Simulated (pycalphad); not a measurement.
**Phase fractions of Al-2.22Cu (at.%)**

All values are pycalphad results on the COST 507 light-alloy database (1999) (1 atm), not direct measurements. These are 1990s assessments: newer ones move some temperatures and phases. Phase fractions are per mole of atoms. Kinetics are ignored, which matters at the lower temperatures.

```tsv
T (K)	LIQUID	FCC_A1	ALCU_THETA
940	1.000	-	-
900	0.330	0.670	-
860	?	?	-
820	-	1.000	-
780	-	0.984	0.016
740	-	?	?
700	-	0.956	0.044
660	-	0.948	0.052
620	-	0.943	0.057
580	-	0.939	0.061
540	-	0.937	0.063
500	-	0.935	0.065
460	-	0.934	0.066
420	-	0.934	0.066
```

Q: Some entries are withheld; supply them.

A: 
- 860, LIQUID: 0.081
- 860, FCC_A1: 0.919
- 740, FCC_A1: 0.968
- 740, ALCU_THETA: 0.032

Database names, with the compositions (at.%) that they take in these runs: ALCU_THETA: Al 67 Cu 32. FCC_A1 is fcc.
